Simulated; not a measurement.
C4H9O2, charge +1, singlet, at a GFN2-xTB geometry; the program with B2PLYP/STO-3G.

Input for the program:
Input for the program:
```yaml
crystal:
  periodic: [false, false, false]
  atoms:
    - {symbol: C, position_ang: [-2.31843446, 0.28439771, 1.24196440]}
    - {symbol: C, position_ang: [-1.45010950, -0.12525503, 0.07544291]}
    - {symbol: O, position_ang: [-0.05452132, -0.21006140, 0.51966858]}
    - {symbol: C, position_ang: [1.07534686, -0.01470810, -0.63901067]}
    - {symbol: C, position_ang: [2.36925533, -0.15519508, 0.00078978]}
    - {symbol: O, position_ang: [0.63097104, 0.15746769, -1.68995539]}
    - {symbol: H, position_ang: [-2.23875717, -0.42724773, 2.06031546]}
    - {symbol: H, position_ang: [-3.35538710, 0.30505176, 0.91865559]}
    - {symbol: H, position_ang: [-2.06286145, 1.28119227, 1.59772560]}
    - {symbol: H, position_ang: [-1.70409230, -1.12088312, -0.29252617]}
    - {symbol: H, position_ang: [-1.51385846, 0.58976437, -0.75023359]}
    - {symbol: H, position_ang: [0.07317367, 0.40909603, 1.26785919]}
    - {symbol: H, position_ang: [2.38272608, -0.99973253, 0.68982188]}
    - {symbol: H, position_ang: [3.12762669, -0.29607056, -0.76999241]}
    - {symbol: H, position_ang: [2.62348295, 0.74414236, 0.56555022]}
basis:
  gaussian:
    orbitals: STO-3G
hamiltonian:
  xc: {name: B2PLYP}
total_charge: 1
```

Output, abridged:

```
Functional definition: B2PLYP
561 factors; integrals over basis functions are off by at most 4.7e-5 eV
mean field evaluation 1: about -8255.3757 eV, gradient 3.3e1 eV
mean field evaluation 2: about -8255.4715 eV, gradient 3.3e1 eV
mean field evaluation 4: about -8258.6971 eV, gradient 4.7e0 eV
mean field evaluation 8: about -8258.7620 eV, gradient 1.0e-1 eV
mean field evaluation 16: about -8258.7621 eV, gradient 9.4e-6 eV
mean field -8258.76210187 eV, -303.5039092536 hartree, gradient 9.4e-6 eV, S^2 0.000000; 0 other end points of the search recorded, 0 dependent functions left out
6 core orbitals not correlated
reference -8258.76224657 eV, -303.5039145712 hartree; 18, 18 occupied and 15, 15 virtual orbitals, 561 factors
second order -11.69018352 eV of doubles, -0.00000000 eV of singles
Total energy: -8261.91859612 eV, -303.6199082777 hartree
```
